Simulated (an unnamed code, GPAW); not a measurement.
## In2O (model structure): optical spectrum from first principles

Aim: the dielectric function of In2O (model structure), and the optical constants that follow from it. The structure is a model built here, which may or may not match a known phase. It was built so: All S replaced by O and Tl replaced by In in the P-3m1 structure of Tl2S. The cell is first relaxed with the unnamed code.

Program: GPAW 26.7.0. Level of theory: DFT, LDA, plane-wave PAW (GPAW data sets), scalar-relativistic, RPA, optical limit. Results are calculated unless marked as measured.

**1. The structure**

It takes space group P-3m1 (No. 164, trigonal). The conventional cell has a = 3.635 Å, b = 3.635 Å, c = 5.442 Å, α = 90.00°, β = 90.00°, γ = 120.00°. Nearest to In lie 3 O at 2.57 Å. O has 6 In at 2.57 Å nearest. All S replaced by O and Tl replaced by In in the P-3m1 structure of Tl2S. Farther neighbours and most contacts between anions are not listed.

**2. Relaxation**

Spectra hang on bond lengths, so the cell is first brought to its minimum.

This step: DFT, LDA, plane-wave PAW, default files, scalar-relativistic, relaxation (unnamed code).

input.yaml reads:

```yaml
crystal:
  lattice:
    - [3.6347468401, 0.0, 0.0]
    - [-1.8173734201, 3.1477830999, 0.0]
    - [0.0, 0.0, 5.44164979]
  atoms:
    - { symbol: In, position: [0.6666666667, 0.3333333333, 0.2742] }
    - { symbol: In, position: [0.3333333333, 0.6666666667, 0.7258] }
    - { symbol: O, position: [0.0, 0.0, 0.0] }
kpoints:
  mp_grid: { grid: [7, 7, 4] }
scf:
  occupations: { method: fermi_dirac, width: 0.05 }
hamiltonian:
  xc: lda
output:
  forces: true
  stress: true
relax:
  f_tol: 0.02
  max_steps: 50
  cell: {}
```

Started as:

```sh
$ dft run input.yaml --threads 1 --pin off --max-ram 4096MiB --backend cpu --events-out ev --progress --plain --runs-dir out
```

Numbers of over 12 decimals in the logs are rounded to 6 here.

What it wrote:

```text
Engine: dft, x86_64-unknown-linux-gnu
Pseudopotentials: kind: paw
Pseudopotential: In, paw, valence charge 13, recommended cutoff 420 eV (normal), In.paw
Pseudopotential: O, paw, valence charge 6, recommended cutoff 420 eV (normal), O.paw
Functional definition: SPW92
  exchange = slater_x
  correlation = pw_c
Crystal: 3 atoms, lattice volume = 62.260 Å³
Basis set: ecut = 420 eV, 1183 PW (Γ)
Bands: 20, of which v1, the nominal top of the filled ones, is band 16 counted from 1 (15 counted from 0)
Symmetry: 12 space group operations
Space group: P-3m1 (ITA 164), of the structure as read, at distance tolerance 4.0e-5 Å
k-points: 28 of 196
Non-local potential: In, projectors of the file, l = 0: 2, l = 1: 2, l = 2: 2, l = 3: 2
Non-local potential: O, projectors of the file, l = 0: 2, l = 1: 2, l = 2: 1
PAW form: soft (Blöchl's): semilocal exchange-correlation on the pseudo side does not see the compensation charge
PAW frozen core: In, regenerated for the run's functional, and the local potential with it (the file was generated under x = pbe(κ = 0.804, μ = 0.219515), c = pbe(β = 0.066725))
PAW frozen core: O, regenerated for the run's functional, and the local potential with it (the file was generated under x = pbe(κ = 0.804, μ = 0.219515), c = pbe(β = 0.066725))
PAW one-centre angular grid: In, 590 points (default); XC on 64 Gauss nodes
PAW one-centre angular grid: O, 110 points (default); XC on 64 Gauss nodes
Initial density: superposition of atomic densities (neutral atoms: chi_scale 0, normalization atom), corrected by the library's trained network
Initial wavefunctions: pseudopotential atomic-orbital guess
Functional: x = slater, c = lda
SCF iter   1: F=—  HF=-11468.614815 eV  |F-HF|=—  |Δ(HF+E_count)|=         —  Δρ=1.64e-2  dr2=1.63e-1  ethr=1.77e-3  ⟨swp⟩=6.2  Hψ=2675  notcnv=0
preconditioner: auto → Kerker (q_TF=auto, 2.442 Å⁻¹)  [metal: Δε(μ)=0.065 eV  Ē_g=14.408 eV  σ=0.050 eV  W_gap=0.30  n_scr=22 (ndim 8)  ℏωp=26.6 eV  f_vac=0.000  D(μ)=1.45/eV (n_scr^D=8)]
SCF iter   2: F=—  HF=-11468.586766 eV  |F-HF|=—  |Δ(HF+E_count)|=   2.80e-2  Δρ=6.77e-3  dr2=3.06e-2  ethr=5.08e-4  ⟨swp⟩=2.0  Hψ=866  notcnv=0
SCF iter   3: F=—  HF=-11468.580611 eV  |F-HF|=—  |Δ(HF+E_count)|=   6.15e-3  Δρ=1.11e-3  dr2=1.26e-3  ethr=9.55e-5  ⟨swp⟩=2.2  Hψ=836  notcnv=0
SCF iter   4: F=—  HF=-11468.580349 eV  |F-HF|=—  |Δ(HF+E_count)|=   2.63e-4  Δρ=2.98e-4  dr2=1.32e-4  ethr=3.94e-6  ⟨swp⟩=2.2  Hψ=756  notcnv=0
SCF iter   5: F=—  HF=-11468.580321 eV  |F-HF|=—  |Δ(HF+E_count)|=   2.79e-5  Δρ=1.31e-4  dr2=3.39e-5  ethr=4.13e-7  ⟨swp⟩=2.1  Hψ=965  notcnv=0
SCF iter   6: F=—  HF=-11468.580310 eV  |F-HF|=—  |Δ(HF+E_count)|=   1.09e-5  Δρ=3.23e-5  dr2=1.68e-6  ethr=1.06e-7  ⟨swp⟩=2.3  Hψ=806  notcnv=0
SCF iter   7: F=-11468.580309 eV  HF=-11468.580310 eV  |F-HF|=3.00e-8  |Δ(HF+E_count)|=   2.62e-7  Δρ=9.52e-6  dr2=7.43e-8  ethr=3.13e-10  ⟨swp⟩=3.6  Hψ=2285  notcnv=0
SCF 1 converged in 7 iterations: F = -11468.580309 eV  dr2 = 7.43e-8
  greatest PAW one-centre occupation: 0.984 electrons in one spin orbital (limit 2), on the In atom at site 1 (counted from 0), in its partial waves of l = 2
relax step   1: F+E_penalty+E_count = -11468.58030948 eV  Δ(F+E_penalty+E_count) = +0.000e0 eV  max|allowed force component| = 9.840e-1 eV/Å  Δτ_max = 0.0000 Å  P = -8.062 GPa  Ω = 62.260 Å³  (7 SCF iters, dr2 threshold 1.00e-7 eV, accepted)
Crystal: 3 atoms, lattice volume = 55.510 Å³
Basis set: ecut = 420 eV, 1103 PW (Γ)
Initial density: handed on by an earlier stage of this run
Initial wavefunctions: those handed on with the density
iter 1 solved again at ethr=1.66e-4 eV; its pass at ethr=3.10e-3 eV (dr2=5.31e-2 eV) is discarded
SCF iter   1: F=—  HF=-11468.759409 eV  |F-HF|=—  |Δ(HF+E_count)|=         —  Δρ=1.28e-2  dr2=5.30e-2  ethr=1.66e-4  ⟨swp⟩=1.0  Hψ=3545  notcnv=0
preconditioner: auto → Kerker (q_TF=auto, 2.489 Å⁻¹)  [metal: Δε(μ)=0.013 eV  Ē_g=15.248 eV  σ=0.050 eV  W_gap=0.07  n_scr=22 (ndim 8)  ℏωp=28.2 eV  f_vac=0.000  D(μ)=0.65/eV (n_scr^D=2)]
SCF iter   2: F=—  HF=-11468.742654 eV  |F-HF|=—  |Δ(HF+E_count)|=   1.68e-2  Δρ=5.87e-3  dr2=1.20e-2  ethr=1.66e-4  ⟨swp⟩=3.0  Hψ=1098  notcnv=0
SCF iter   3: F=—  HF=-11468.737852 eV  |F-HF|=—  |Δ(HF+E_count)|=   4.80e-3  Δρ=1.20e-3  dr2=1.24e-3  ethr=3.74e-5  ⟨swp⟩=2.0  Hψ=1050  notcnv=0
SCF iter   4: F=—  HF=-11468.737526 eV  |F-HF|=—  |Δ(HF+E_count)|=   3.27e-4  Δρ=2.33e-4  dr2=6.84e-5  ethr=3.87e-6  ⟨swp⟩=2.7  Hψ=1011  notcnv=0
SCF iter   5: F=—  HF=-11468.737510 eV  |F-HF|=—  |Δ(HF+E_count)|=   1.52e-5  Δρ=5.46e-5  dr2=2.35e-6  ethr=2.14e-7  ⟨swp⟩=2.9  Hψ=982  notcnv=0
SCF iter   6: F=—  HF=-11468.737510 eV  |F-HF|=—  |Δ(HF+E_count)|=   4.47e-7  Δρ=1.69e-5  dr2=3.24e-7  ethr=9.37e-10  ⟨swp⟩=5.0  Hψ=2037  notcnv=0
SCF iter   7: F=-11468.737510 eV  HF=-11468.737510 eV  |F-HF|=2.52e-8  |Δ(HF+E_count)|=   7.64e-8  Δρ=6.21e-6  dr2=3.61e-8  ethr=9.37e-10  ⟨swp⟩=4.2  Hψ=1712  notcnv=0
SCF 2 converged in 7 iterations: F = -11468.737510 eV  dr2 = 3.61e-8
  greatest PAW one-centre occupation: 0.985 electrons in one spin orbital (limit 2), on the In atom at site 1 (counted from 0), in its partial waves of l = 2
relax step   2: F+E_penalty+E_count = -11468.73750985 eV  Δ(F+E_penalty+E_count) = -1.572e-1 eV  max|allowed force component| = 1.189e0 eV/Å  Δτ_max = 0.1993 Å  P = +3.669 GPa  Ω = 55.510 Å³  energy of the carried Pulay correction = +1.241e-2 eV  (7 SCF iters, dr2 threshold 3.00e-7 eV, accepted)
Crystal: 3 atoms, lattice volume = 52.860 Å³
Basis set: ecut = 420 eV, 1031 PW (Γ)
iter 1 solved again at ethr=1.35e-3 eV; its pass at ethr=3.10e-3 eV (dr2=4.31e-1 eV) is discarded
SCF iter   1: F=—  HF=-11468.967890 eV  |F-HF|=—  |Δ(HF+E_count)|=         —  Δρ=2.13e-2  dr2=4.37e-1  ethr=1.35e-3  ⟨swp⟩=1.0  Hψ=3494  notcnv=0
preconditioner: auto → Resta (q_TF=auto, 2.509 Å⁻¹)  ε∞=4.6  [insulator: Δε(μ)=0.140 eV  Ē_g=15.193 eV  σ=0.050 eV  W_gap=0.57  n_scr=22 (ndim 8)  ℏωp=28.9 eV  f_vac=0.000  D(μ)=0.73/eV (n_scr^D=2)  ε∞_Penn≈4.6]
SCF iter   2: F=—  HF=-11468.884847 eV  |F-HF|=—  |Δ(HF+E_count)|=   8.30e-2  Δρ=8.24e-3  dr2=6.85e-2  ethr=1.35e-3  ⟨swp⟩=2.6  Hψ=916  notcnv=0
SCF iter   3: F=—  HF=-11468.870831 eV  |F-HF|=—  |Δ(HF+E_count)|=   1.40e-2  Δρ=1.49e-3  dr2=1.10e-3  ethr=2.14e-4  ⟨swp⟩=2.2  Hψ=905  notcnv=0
SCF iter   4: F=—  HF=-11468.870600 eV  |F-HF|=—  |Δ(HF+E_count)|=   2.31e-4  Δρ=2.89e-4  dr2=4.03e-5  ethr=3.44e-6  ⟨swp⟩=2.8  Hψ=998  notcnv=0
SCF iter   5: F=—  HF=-11468.870595 eV  |F-HF|=—  |Δ(HF+E_count)|=   5.25e-6  Δρ=5.76e-5  dr2=1.53e-6  ethr=1.26e-7  ⟨swp⟩=2.1  Hψ=966  notcnv=0
[...]
relax step   8: F+E_penalty+E_count = -11468.90921266 eV  Δ(F+E_penalty+E_count) = -2.612e-2 eV  max|allowed force component| = 1.350e-1 eV/Å  Δτ_max = 0.0046 Å  P = +0.865 GPa  Ω = 53.693 Å³  energy of the carried Pulay correction = +1.599e-2 eV  (6 SCF iters, dr2 threshold 3.00e-7 eV, accepted)
relax step   9: F+E_penalty+E_count = -11468.96361012 eV  Δ(F+E_penalty+E_count) = -5.440e-2 eV  max|allowed force component| = 9.619e-2 eV/Å  Δτ_max = 0.0225 Å  P = +1.077 GPa  Ω = 53.606 Å³  energy of the carried Pulay correction = +1.617e-2 eV  (6 SCF iters, dr2 threshold 3.00e-7 eV, accepted)
relax step  10: F+E_penalty+E_count = -11469.00189106 eV  Δ(F+E_penalty+E_count) = -3.828e-2 eV  max|allowed force component| = 8.304e-2 eV/Å  Δτ_max = 0.0353 Å  P = +0.190 GPa  Ω = 54.300 Å³  energy of the carried Pulay correction = +1.478e-2 eV  (7 SCF iters, dr2 threshold 3.00e-7 eV, accepted)
relax step  11: F+E_penalty+E_count = -11469.02752724 eV  Δ(F+E_penalty+E_count) = -2.564e-2 eV  max|allowed force component| = 1.193e-1 eV/Å  Δτ_max = 0.0273 Å  P = +0.035 GPa  Ω = 54.140 Å³  energy of the carried Pulay correction = +1.510e-2 eV  (7 SCF iters, dr2 threshold 3.00e-7 eV, accepted)
relax step  12: F+E_penalty+E_count = -11469.02808266 eV  Δ(F+E_penalty+E_count) = -5.554e-4 eV  max|allowed force component| = 8.835e-2 eV/Å  Δτ_max = 0.0189 Å  P = +0.433 GPa  Ω = 54.694 Å³  energy of the carried Pulay correction = +1.400e-2 eV  (7 SCF iters, dr2 threshold 3.00e-7 eV, accepted)
relax step  13: F+E_penalty+E_count = -11469.02887080 eV  Δ(F+E_penalty+E_count) = -7.881e-4 eV  max|allowed force component| = 1.285e-2 eV/Å  Δτ_max = 0.0060 Å  P = +0.184 GPa  Ω = 54.611 Å³  energy of the carried Pulay correction = +1.417e-2 eV  (6 SCF iters, dr2 threshold 3.00e-7 eV, accepted)
relax step  14: F+E_penalty+E_count = -11469.02865055 eV  Δ(F+E_penalty+E_count) = +2.202e-4 eV  max|allowed force component| = 2.862e-4 eV/Å  Δτ_max = 0.0010 Å  P = +0.005 GPa  Ω = 54.765 Å³  energy of the carried Pulay correction = +1.387e-2 eV  (5 SCF iters, dr2 threshold 1.56e-7 eV, accepted)
relax step  15: F+E_penalty+E_count = -11469.04902791 eV  Δ(F+E_penalty+E_count) = -2.038e-2 eV  max|allowed force component| = 3.380e-3 eV/Å  Δτ_max = 0.0000 Å  P = +0.375 GPa  Ω = 54.765 Å³  stress off target by 1.42e0 GPa  SCF on the basis re-selected at this cell (its energy is not comparable with the rows above)  (8 SCF iters)
relax step  16: F+E_penalty+E_count = -11469.05426028 eV  Δ(F+E_penalty+E_count) = -5.232e-3 eV  max|allowed force component| = 5.475e-3 eV/Å  Δτ_max = 0.0179 Å  P = +0.194 GPa  Ω = 55.338 Å³  energy of the carried Pulay correction = -1.123e-3 eV  (7 SCF iters, dr2 threshold 3.00e-7 eV, accepted)
relax step  17: F+E_penalty+E_count = -11469.05428260 eV  Δ(F+E_penalty+E_count) = -2.232e-5 eV  max|allowed force component| = 9.094e-4 eV/Å  Δτ_max = 0.0101 Å  P = -0.039 GPa  Ω = 55.787 Å³  energy of the carried Pulay correction = -2.005e-3 eV  (6 SCF iters, dr2 threshold 3.00e-7 eV, accepted)
relax step  18: F+E_penalty+E_count = -11469.05438292 eV  Δ(F+E_penalty+E_count) = -1.003e-4 eV  max|allowed force component| = 2.090e-4 eV/Å  Δτ_max = 0.0001 Å  P = +0.001 GPa  Ω = 55.747 Å³  energy of the carried Pulay correction = -1.922e-3 eV  (4 SCF iters, dr2 threshold 1.12e-8 eV, accepted)
relax step  19: F+E_penalty+E_count = -11469.05711419 eV  Δ(F+E_penalty+E_count) = -2.731e-3 eV  max|allowed force component| = 1.442e-3 eV/Å  Δτ_max = 0.0000 Å  P = +0.066 GPa  Ω = 55.747 Å³  stress off target by 1.68e-1 GPa  SCF on the basis re-selected at this cell (its energy is not comparable with the rows above)  (6 SCF iters)
relax step  20: F+E_penalty+E_count = -11469.05693172 eV  Δ(F+E_penalty+E_count) = +1.825e-4 eV  max|allowed force component| = 1.111e-3 eV/Å  Δτ_max = 0.0039 Å  P = +0.013 GPa  Ω = 55.904 Å³  energy of the carried Pulay correction = -3.034e-4 eV  (6 SCF iters, dr2 threshold 7.05e-8 eV, accepted)
iter 1 solved again at ethr=8.87e-9 eV; its pass at ethr=3.10e-3 eV (dr2=2.84e-6 eV) is discarded
SCF iter   1: F=—  HF=-11469.057185 eV  |F-HF|=—  |Δ(HF+E_count)|=         —  Δρ=4.20e-5  dr2=8.90e-8  ethr=8.87e-9  ⟨swp⟩=4.0  Hψ=4350  notcnv=0
preconditioner: auto → Kerker (q_TF=auto, 2.486 Å⁻¹)  [metal: Δε(μ)=0.092 eV  Ē_g=15.455 eV  σ=0.050 eV  W_gap=0.43  n_scr=10 (ndim 8)  ℏωp=28.1 eV  f_vac=0.000  D(μ)=0.98/eV (n_scr^D=2)]
SCF iter   2: F=—  HF=-11469.057185 eV  |F-HF|=—  |Δ(HF+E_count)|=   4.90e-7  Δρ=2.14e-5  dr2=3.11e-8  ethr=2.78e-10  ⟨swp⟩=2.0  Hψ=635  notcnv=0
SCF iter   3: F=—  HF=-11469.057186 eV  |F-HF|=—  |Δ(HF+E_count)|=   1.68e-7  Δρ=5.08e-6  dr2=1.41e-8  ethr=9.72e-11  ⟨swp⟩=2.0  Hψ=651  notcnv=0
SCF iter   4: F=—  HF=-11469.057186 eV  |F-HF|=—  |Δ(HF+E_count)|=  6.57e-10  Δρ=2.17e-6  dr2=1.95e-9  ethr=4.40e-11  ⟨swp⟩=2.0  Hψ=631  notcnv=0
SCF iter   5: F=—  HF=-11469.057186 eV  |F-HF|=—  |Δ(HF+E_count)|=   1.16e-9  Δρ=3.37e-7  dr2=1.53e-10  ethr=6.08e-12  ⟨swp⟩=2.1  Hψ=703  notcnv=0
SCF iter   6: F=-11469.057186 eV  HF=-11469.057186 eV  |F-HF|=1.46e-11  |Δ(HF+E_count)|=  2.91e-11  Δρ=9.35e-8  dr2=1.95e-11  ethr=1.00e-12  ⟨swp⟩=5.0  Hψ=2658  notcnv=0
SCF 21 converged in 6 iterations: F = -11469.057186 eV  dr2 = 1.95e-11
relax step  21: F+E_penalty+E_count = -11469.05718557 eV  Δ(F+E_penalty+E_count) = -2.539e-4 eV  max|allowed force component| = 1.036e-3 eV/Å  Δτ_max = 0.0000 Å  P = +0.016 GPa  Ω = 55.904 Å³  stress off target by 3.56e-2 GPa  SCF on the basis re-selected at this cell (its energy is not comparable with the rows above)  (6 SCF iters)
basis re-selected at this cell: Δ(F+E_penalty+E_count) = -2.539e-4 eV, ΔP = +0.002 GPa vs the last step (what re-selecting the basis moved, of the pressure what is left beyond the Pulay correction that the steps carried, after the strain that the cell walked since its last selection, with what the two solves' SCF thresholds leave and, on support functions, any second-order correction that the steps lacked; it is no m [...]
SCF converged after 6 iterations
Free energy (F): -11469.057186 eV
Harris-Foulkes:  -11469.057186 eV  (|F-HF|=1.46e-11)
Internal energy: -11469.049446 eV  (E = F + TS)
E sigma→0 (E₀):  -11469.053316 eV
Entropy (-TS):   -0.007740 eV (-2.580 meV/atom)
Fermi energy:    10.216274 eV
--- Per-component energies (eV) ---
  E_band       = -35.195335
  E_kinetic    = 659.313126
  E_local      = -2628.563658  (includes V_loc(G=0)·N_el)
  E_nonlocal   = 790.240775
  E_hartree    = 1038.649971
  E_xc         = -501.011466
  E_vxc        = -296.978317  (∫ρ·V_xc dr)
  E_paw        = -8173.647631  (= ΣΔE_a)
  E_vpaw       = -636.509530  (= ΣTr[D̂ρ^β])
  E_aug_tail   = 0.002449  (compensation charges beyond the density's cutoff)
  E_ewald      = -2654.699007
  E_core_change = 0.665994  (= ΣΔE_core)
  E_smearing   = -0.007740  (= −TS)
  E_closure    = 0.000000  (closes the sum)
  Σ components = -11469.057186   (vs F -11469.057186, Δ=0.00e0)
--- Forces (eV/Å), atoms counted from 1 ---
  atom   1  In    -0.00000000     0.00000000     0.00103578
  atom   2  In    -0.00000000    -0.00000000    -0.00103578
  atom   3  O      0.00000000    -0.00000000     0.00000000
  max |Σ_I F_I| component: 3.70e-17 eV/Å
--- Stress (GPa, compression-positive) ---
        0.005601       0.000000      -0.000000
        0.000000       0.005601      -0.000000
       -0.000000      -0.000000       0.035598
  P = ⅓ Tr σ = 0.0156 GPa (0.156 kbar)
--- Relaxed structure (18 steps of the walk, 18 accepted, 3 SCFs on fresh bases) ---
  F+E_penalty+E_count = -11469.05718557 eV   max|allowed force component| = 1.036e-3 eV/Å   (the final SCF, on the basis selected at the relaxed cell)
  cell:  # Å, volume = 55.9039 Å³
    - [3.169194, 2.5170029375846093e-11, 2.4698863046922422e-17]
    - [-1.584597, 2.744603, -1.2349431523461211e-17]
    - [3.697714554111773e-17, 0, 6.427076]
  atoms:
    - { symbol: In, position: [0.666667, 0.333333, 0.239333] }
    - { symbol: In, position: [0.333333, 0.666667, 0.760667] }
    - { symbol: O, position: [0, 0, 0.0] }
```

Wall time 27 s (1 thread of Intel Xeon Platinum 8375C at 2.90GHz (Ice Lake), shared host); peak memory 0.4 GiB.

The steps of the relaxation:

```
step  energy less that of the first step (eV)  largest force component (eV/Å)  pressure (GPa)  volume (Å³)
   1                                   0.0000                          0.9840           -8.06        62.26
   2                                  -0.1572                          1.1892            3.67        55.51
   3                                  -0.2903                          0.2643            0.66        52.86
   4                                  -0.2940                          0.1330           -0.26        55.04
   5                                  -0.2989                          0.0228           -0.23        54.55
   6                                  -0.2999                          0.0040           -0.07        54.34
   7                                  -0.3028                          0.0479            0.24        54.09
   8                                  -0.3289                          0.1350            0.86        53.69
   9                                  -0.3833                          0.0962            1.08        53.61
  10                                  -0.4216                          0.0830            0.19        54.30
  11                                  -0.4472                          0.1193            0.03        54.14
  12                                  -0.4478                          0.0884            0.43        54.69
  13                                  -0.4486                          0.0128            0.18        54.61
  14                                  -0.4483                          0.0003            0.00        54.76
 15*                                  -0.4687                          0.0034            0.37        54.76
  16                                  -0.4740                          0.0055            0.19        55.34
  17                                  -0.4740                          0.0009           -0.04        55.79
  18                                  -0.4741                          0.0002            0.00        55.75
 19*                                  -0.4768                          0.0014            0.07        55.75
  20                                  -0.4766                          0.0011            0.01        55.90
 21*                                  -0.4769                          0.0010            0.02        55.90
```

Relaxation steps marked * repeat the geometry before them on a plane-wave basis chosen anew for their cell, so energy and pressure can jump there.

The run keeps the 12 symmetry operations that it works with, so distortions that break them were not tested.

```
     cell as run  before  after   change
           a (Å)   3.635  3.169  -12.8 %
           b (Å)   3.635  3.169  -12.8 %
           c (Å)   5.442  6.427  +18.1 %
volume (Å³/atom)   20.75  18.63  -10.2 %
```

The atoms that moved most (Å, as changes of fractional coordinates times the final cell):

```
atom     dx     dy      dz  length
 In1  0.000  0.000  -0.224   0.224
 In2  0.000  0.000   0.224   0.224
```

Final coordinates:

```cif
data_structure
_symmetry_space_group_name_H-M 'P 1'
_symmetry_Int_Tables_number 1
_cell_length_a 3.1692
_cell_length_b 3.1692
_cell_length_c 6.4271
_cell_angle_alpha 90.000
_cell_angle_beta 90.000
_cell_angle_gamma 120.000
_cell_volume 55.90
loop_
_atom_site_label
_atom_site_type_symbol
_atom_site_fract_x
_atom_site_fract_y
_atom_site_fract_z
_atom_site_occupancy
In1 In 0.66667 0.33333 0.23933 1
In2 In 0.33333 0.66667 0.76067 1
O3 O 0.00000 0.00000 0.00000 1
```

The relaxation ends with a largest force component of 0.0010 eV/Å and a pressure of 0.02 GPa.

(Continued in part 2 of 3.)

[Machine, clock and banner lines and Python warnings are left out of the logs.]

[Logs are printed without paths, hosts, clocks, repeated set-up lines and the standing remarks that a program may print on its own settings, such as how far it seeks lower states.]

[Hosts, paths, dates, database ids (printed as entryN), source tags and the programs' standing remarks are cut or masked in the printed files.]
